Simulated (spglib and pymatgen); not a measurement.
Space group P-3m1 (No. 164); a = b = 4.3141 Å, c = 8.2194 Å, α = β = 90.00°, γ = 120.00°

| atom | site | symmetry | x | y | z |
|---|---|---|---|---|---|
| Li | 2d | 3m. | 0.3333 | 0.6667 | 0.1185 |
| Li | 2d | 3m. | 0.3333 | 0.6667 | 0.4469 |
| Li | 1a | -3m. | 0.0000 | 0.0000 | 0.0000 |
| Ga | 2d | 3m. | 0.6667 | 0.3333 | 0.2219 |
| Ga | 2c | 3m. | 0.0000 | 0.0000 | 0.3334 |

Problem. Decompose the zone-centre vibrations into irreducible representations and say which are IR or Raman active.

Solution. Point group -3m, 9 atoms in the primitive cell, 27 modes. Γ = 4A1g + 4Eg + 5A2u + 5Eu. Acoustic: A2u + Eu. IR active: 4A2u + 4Eu. Raman active: 4A1g + 4Eg. Silent: none. (Labels as in phonopy's character tables, standard setting.)

Coordinates from mp-1205930 of the Materials Project (computed, not measured). Analysis: spglib and pymatgen, 0.01 Å.
